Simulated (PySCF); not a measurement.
Gas-phase reaction: 3 SiCl₂F₂ → 2 SiCl₃F + SiF₄

Energies from PySCF, thermal terms from the rigid-rotor harmonic-oscillator model, ideal gas at 1 bar. † marks an energy on the PBE0/def2-TZVP geometry and frequencies. CCSD(T) freezes the core. All species are closed-shell singlets. CCSD(T) isn't extrapolated to the basis-set limit; its ΔH°(298 K) is -2.9 kJ in def2-SVP and -4.0 kJ in def2-TZVPP. The harmonic model lacks anharmonicity and excited electronic states, which grow with temperature; levels with a mode under 35 cm⁻¹ are left out.

ΔH° and ΔS° at 298 K: CCSD(T)/def2-SVP† -3 kJ, -22 J/K; CCSD(T)/def2-TZVPP† -4 kJ, -22 J/K; HF/def2-TZVP† -2 kJ, -22 J/K.

Problem. With the heat capacities included, give log10 K (1 bar) at 600, 800, 1200, 1800, 2500 K from CCSD(T)/def2-SVP†, CCSD(T)/def2-TZVPP†, HF/def2-TZVP†.

Solution. 
```
T (K)  CCSD(T)/def2-SVP†  CCSD(T)/def2-TZVPP†  HF/def2-TZVP†
-----  -----------------  -------------------  -------------
600                 -0.9                 -0.8           -1.0
800                 -1.0                 -0.9           -1.0
1200                -1.0                 -1.0           -1.1
1800                -1.1                 -1.0           -1.1
2500                -1.1                 -1.1           -1.1
```
